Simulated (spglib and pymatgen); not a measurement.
```
CELL_PARAMETERS angstrom
      4.08058     0.00000     0.00000
      0.00000     4.08058     0.00000
      0.00000     0.00000     4.08058
ATOMIC_POSITIONS crystal
  Sr 0.50000 0.50000 0.50000
  Mo 0.00000 0.00000 0.00000
  O  0.50000 0.00000 0.00000
  O  0.00000 0.50000 0.00000
  O  0.00000 0.00000 0.50000
```

Question: Compute the reciprocal basis b1, b2, b3 (a_i·b_j = 2π δ_ij).

Answer: rows in 1/Å:
```
1.5398  0.0000  0.0000
0.0000  1.5398  0.0000
0.0000  0.0000  1.5398
```

Zone volume 3.651 Å⁻³.

Question: Reduce the Γ-centred 8×8×8 Monkhorst–Pack mesh by symmetry and time reversal: how many points are left?

Answer: 35 of 512.

The structure is the DFT-relaxed one (GGA, GGA+U or r2SCAN) of Materials Project entry mp-18747. By spglib and pymatgen, symprec 0.01 Å.
